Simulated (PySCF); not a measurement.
PySCF input (PW6B95/def2-TZVPD):

```python
from pyscf import gto, scf, dft

mol = gto.M(
    atom='''
    C    -0.43925231    0.08121177    0.15999257
    C     0.75576446   -0.13973056   -0.27527846
    H    -0.61641144    0.83013740    0.92817377
    H    -1.28266149   -0.47902467   -0.23645844
    ''',
    basis='def2-tzvpd',
    charge=0,
    spin=0,
    verbose=4,
)

mf = dft.RKS(mol, xc='pw6b95').density_fit(auxbasis='def2-universal-jkfit')
mf.grids.level = 3
mf.conv_tol = 1e-9
mf.max_cycle = 100
mf.max_memory = 1500
mf.kernel()
if not mf.converged:
    mf = mf.newton()
    mf.kernel(mf.make_rdm1())
mf.analyze()
```

End of the output:

```
Extra cycle  E= -77.3903301048504  delta_E= 2.88e-12  |g|= 8.02e-06  |ddm|= 1.54e-05
converged SCF energy = -77.3903301048504
**** SCF Summaries ****
Total Energy =                         -77.390330104850435
Nuclear Repulsion Energy =              23.952363820415247
One-electron Energy =                 -150.123679382910268
Two-electron Energy =                   48.780985457644590
Two-electron Coulomb Energy =           60.343745538374932
DFT Exchange-Correlation Energy =      -11.562760080730341
HOMO-LUMO gap [eV] =                     6.011322612218957
**** MO energy ****
MO #1   energy= -10.3614072009955  occ= 2
MO #2   energy= -10.3034136215404  occ= 2
MO #3   energy= -0.815614838536529 occ= 2
MO #4   energy= -0.565015242137051 occ= 2
MO #5   energy= -0.491884595732987 occ= 2
MO #6   energy= -0.320281856940659 occ= 2
MO #7   energy= -0.319149855523343 occ= 2
MO #8   energy= -0.0982378223104554 occ= 0
MO #9   energy= 0.00928093286623739 occ= 0
MO #10  energy= 0.0156023939982382 occ= 0
MO #11  energy= 0.0605547893033018 occ= 0
MO #12  energy= 0.0781864585649026 occ= 0
MO #13  energy= 0.10844530727471   occ= 0
MO #14  energy= 0.140062047383142  occ= 0
MO #15  energy= 0.153994301720157  occ= 0
MO #16  energy= 0.15702415435371   occ= 0
MO #17  energy= 0.181269811689234  occ= 0
MO #18  energy= 0.219760291126491  occ= 0
MO #19  energy= 0.222155839567039  occ= 0
MO #20  energy= 0.224646389626975  occ= 0
MO #21  energy= 0.240805550752329  occ= 0
MO #22  energy= 0.260943536885436  occ= 0
MO #23  energy= 0.276359258544108  occ= 0
MO #24  energy= 0.300850637065293  occ= 0
MO #25  energy= 0.315962956358915  occ= 0
MO #26  energy= 0.326505250095406  occ= 0
MO #27  energy= 0.351521113499989  occ= 0
MO #28  energy= 0.373632844007033  occ= 0
MO #29  energy= 0.402040889001559  occ= 0
MO #30  energy= 0.410295100149927  occ= 0
MO #31  energy= 0.424460773315051  occ= 0
MO #32  energy= 0.448044822119166  occ= 0
MO #33  energy= 0.468647477528125  occ= 0
MO #34  energy= 0.481909621447592  occ= 0
MO #35  energy= 0.542764262598083  occ= 0
MO #36  energy= 0.55710068963861   occ= 0
MO #37  energy= 0.573905248976524  occ= 0
MO #38  energy= 0.680509290398717  occ= 0
MO #39  energy= 0.681841314518476  occ= 0
MO #40  energy= 0.761133329670496  occ= 0
MO #41  energy= 0.761252105073086  occ= 0
MO #42  energy= 0.850853105982641  occ= 0
MO #43  energy= 0.860428838408139  occ= 0
MO #44  energy= 0.970590714424244  occ= 0
MO #45  energy= 1.03532576046172   occ= 0
MO #46  energy= 1.05135924044456   occ= 0
MO #47  energy= 1.11415534170172   occ= 0
MO #48  energy= 1.1416269534828    occ= 0
MO #49  energy= 1.1531576714469    occ= 0
MO #50  energy= 1.3399815516888    occ= 0
MO #51  energy= 1.44912367340611   occ= 0
MO #52  energy= 1.55874638019101   occ= 0
MO #53  energy= 1.62445318662604   occ= 0
MO #54  energy= 1.75221103723204   occ= 0
MO #55  energy= 1.76229660114652   occ= 0
MO #56  energy= 1.77276691571545   occ= 0
MO #57  energy= 1.87598700112185   occ= 0
MO #58  energy= 1.89721283744032   occ= 0
MO #59  energy= 1.93361086591386   occ= 0
MO #60  energy= 1.96994536860159   occ= 0
MO #61  energy= 2.05929642422265   occ= 0
MO #62  energy= 2.25448600544145   occ= 0
MO #63  energy= 2.39106715897515   occ= 0
MO #64  energy= 2.45181687445979   occ= 0
MO #65  energy= 2.54332556930235   occ= 0
MO #66  energy= 2.58753551333046   occ= 0
MO #67  energy= 2.61508888909767   occ= 0
MO #68  energy= 2.67241242344998   occ= 0
MO #69  energy= 2.67997720857063   occ= 0
MO #70  energy= 2.73167456278708   occ= 0
MO #71  energy= 2.87891454554918   occ= 0
MO #72  energy= 2.97206434700477   occ= 0
MO #73  energy= 2.97766125713525   occ= 0
MO #74  energy= 3.07292553060712   occ= 0
MO #75  energy= 3.07985808609037   occ= 0
MO #76  energy= 3.13353686489506   occ= 0
MO #77  energy= 3.19049810567238   occ= 0
MO #78  energy= 3.20509444558596   occ= 0
MO #79  energy= 3.24284730961557   occ= 0
MO #80  energy= 3.47014886154587   occ= 0
MO #81  energy= 3.4839857281       occ= 0
MO #82  energy= 3.5692010269889    occ= 0
MO #83  energy= 3.69167068400951   occ= 0
MO #84  energy= 3.72064484039765   occ= 0
MO #85  energy= 4.10305854795743   occ= 0
MO #86  energy= 4.24629629145512   occ= 0
MO #87  energy= 4.42357288979314   occ= 0
MO #88  energy= 4.47813072546268   occ= 0
MO #89  energy= 4.54658356293184   occ= 0
MO #90  energy= 4.6977444215562    occ= 0
MO #91  energy= 21.8705821149791   occ= 0
MO #92  energy= 22.6502580831803   occ= 0
 ** Mulliken pop on meta-lowdin orthogonal AOs  **
 ** Mulliken pop  **
pop of  0 C 1s            1.99993
pop of  0 C 2s            1.00502
pop of  0 C 3s            0.00780
pop of  0 C 4s            0.00168
pop of  0 C 5s            0.00036
pop of  0 C 6s            0.00009
pop of  0 C 2px           1.09282
pop of  0 C 2py           1.10982
pop of  0 C 2pz           1.10802
pop of  0 C 3px           0.00718
pop of  0 C 3py           0.00228
pop of  0 C 3pz           0.00262
pop of  0 C 4px           0.00057
pop of  0 C 4py           0.00026
pop of  0 C 4pz           0.00026
pop of  0 C 3dxy          0.00098
pop of  0 C 3dyz          0.00205
pop of  0 C 3dz^2         0.00069
pop of  0 C 3dxz          0.00147
pop of  0 C 3dx2-y2       0.00200
pop of  0 C 4dxy          0.00017
pop of  0 C 4dyz          0.00013
pop of  0 C 4dz^2         0.00006
pop of  0 C 4dxz          0.00014
pop of  0 C 4dx2-y2       0.00007
pop of  0 C 5dxy          0.00010
pop of  0 C 5dyz          0.00019
pop of  0 C 5dz^2         0.00005
pop of  0 C 5dxz          0.00012
pop of  0 C 5dx2-y2       0.00014
pop of  0 C 4f-3          0.00070
pop of  0 C 4f-2          0.00037
pop of  0 C 4f-1          0.00050
pop of  0 C 4f+0          0.00053
pop of  0 C 4f+1          0.00031
pop of  0 C 4f+2          0.00095
pop of  0 C 4f+3          0.00060
pop of  1 C 1s            1.99994
pop of  1 C 2s            1.58384
pop of  1 C 3s            0.01649
pop of  1 C 4s            0.00054
pop of  1 C 5s            0.00024
pop of  1 C 6s            0.00009
pop of  1 C 2px           1.19621
pop of  1 C 2py           0.53688
pop of  1 C 2pz           0.65181
pop of  1 C 3px           0.00310
pop of  1 C 3py           0.00172
pop of  1 C 3pz           0.00164
pop of  1 C 4px           0.00253
pop of  1 C 4py           0.00036
pop of  1 C 4pz           0.00062
pop of  1 C 3dxy          0.00230
pop of  1 C 3dyz          0.00021
pop of  1 C 3dz^2         0.00162
pop of  1 C 3dxz          0.00408
pop of  1 C 3dx2-y2       0.00488
pop of  1 C 4dxy          0.00012
pop of  1 C 4dyz          0.00005
pop of  1 C 4dz^2         0.00008
pop of  1 C 4dxz          0.00017
pop of  1 C 4dx2-y2       0.00025
pop of  1 C 5dxy          0.00008
pop of  1 C 5dyz          0.00004
pop of  1 C 5dz^2         0.00007
pop of  1 C 5dxz          0.00015
pop of  1 C 5dx2-y2       0.00022
pop of  1 C 4f-3          0.00006
pop of  1 C 4f-2          0.00007
pop of  1 C 4f-1          0.00002
pop of  1 C 4f+0          0.00011
pop of  1 C 4f+1          0.00004
pop of  1 C 4f+2          0.00017
pop of  1 C 4f+3          0.00021
pop of  2 H 1s            0.80419
pop of  2 H 2s            0.00685
pop of  2 H 3s            0.00313
pop of  2 H 2px           0.00074
pop of  2 H 2py           0.00083
pop of  2 H 2pz           0.00092
pop of  2 H 3px           0.00167
pop of  2 H 3py           0.00032
pop of  2 H 3pz           0.00036
pop of  3 H 1s            0.80419
pop of  3 H 2s            0.00685
pop of  3 H 3s            0.00313
pop of  3 H 2px           0.00122
pop of  3 H 2py           0.00065
pop of  3 H 2pz           0.00061
pop of  3 H 3px           0.00130
pop of  3 H 3py           0.00045
pop of  3 H 3pz           0.00060
 ** Mulliken atomic charges  **
charge of    0C =     -0.35099
charge of    1C =     -0.01101
charge of    2H =      0.18100
charge of    3H =      0.18100
Dipole moment(X, Y, Z, Debye): -2.28390,  0.42226,  0.83188
```
